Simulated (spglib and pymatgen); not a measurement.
```cif
data_Ce8Ni16
_chemical_formula_sum 'Ce8 Ni16'
_space_group_name_H-M_alt 'Fd-3m :1'
_space_group_IT_number 227
_space_group_name_Hall 'F 4d 2 3 -1d'
_cell_length_a 7.12159
_cell_length_b 7.12159
_cell_length_c 7.12159
_cell_angle_alpha 90.000
_cell_angle_beta 90.000
_cell_angle_gamma 90.000
loop_
_atom_site_label
_atom_site_type_symbol
_atom_site_symmetry_multiplicity
_atom_site_Wyckoff_symbol
_atom_site_fract_x
_atom_site_fract_y
_atom_site_fract_z
_atom_site_occupancy
Ce1 Ce 8 b 0.50000 0.50000 0.50000 1
Ni1 Ni 16 c 0.12500 0.12500 0.12500 1
```

**Question.** Describe the stacking of atomic layers parallel to (211) and the surface mesh of an ideal cut.

**Answer.** Surface mesh 5.036 Å × 12.335 Å, angle 90.0°, area 62.12 Å². The stacking repeats (up to a lateral shift) every 1.454 Å. Layers (atoms within 0.1 Å grouped), per mesh:

| layer | height (Å) | atoms | gap to next (Å) |
|---|---|---|---|
| 1 | 0.00 | Ce2 Ni2 | 0.73 |
| 2 | 0.73 | Ni2 | 0.73 |

Structure: Materials Project mp-1654, relaxed with DFT. (spglib and pymatgen; tolerance 0.01 Å.)
